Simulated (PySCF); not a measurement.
Gas-phase reaction: 3 AlCl2NH2 = AlHCl2 + AlCl3.NH3 + AlH2Cl + N2

Computed with PySCF (xtb for GFN2) and rigid-rotor harmonic-oscillator thermochemistry at 1 bar. † marks an energy on the PBE0/def2-TZVP geometry and frequencies; other levels use their own. 6-31G* has spherical d functions here. All species are closed-shell singlets. B3LYP is the form with VWN-RPA correlation. Adducts (AlCl3.NH3) have no counterpoise correction, and HF, PBE, BLYP, B3LYP and PBE0 lack dispersion. AlCl2NH2, AlHCl2, AlH2Cl: computed as isolated molecules; such fragments, hydroxides, amides, oligomers or adducts are transient or little studied in the gas.

```json
[
 {"level": "B3LYP/6-31G*", "ΔH°(298 K), kJ": "[?]"},
 {"level": "B3LYP/def2-TZVP†", "ΔH°(298 K), kJ": "200"},
 {"level": "GFN2-xTB", "ΔH°(298 K), kJ": "283"},
 {"level": "HF/6-31G*", "ΔH°(298 K), kJ": "88"},
 {"level": "M06-2X/def2-TZVP†", "ΔH°(298 K), kJ": "[?]"},
 {"level": "PBE/def2-SVP", "ΔH°(298 K), kJ": "178"},
 {"level": "PBE/def2-TZVP†", "ΔH°(298 K), kJ": "210"},
 {"level": "r2SCAN/def2-TZVP†", "ΔH°(298 K), kJ": "[?]"},
 {"level": "ωB97X-V/def2-TZVP†", "ΔH°(298 K), kJ": "[?]"}
]
```

Problem. Complete the blanks.

Solution. 
- B3LYP/6-31G*, ΔH°(298 K), kJ: 145
- M06-2X/def2-TZVP†, ΔH°(298 K), kJ: 227
- r2SCAN/def2-TZVP†, ΔH°(298 K), kJ: 230
- ωB97X-V/def2-TZVP†, ΔH°(298 K), kJ: 196
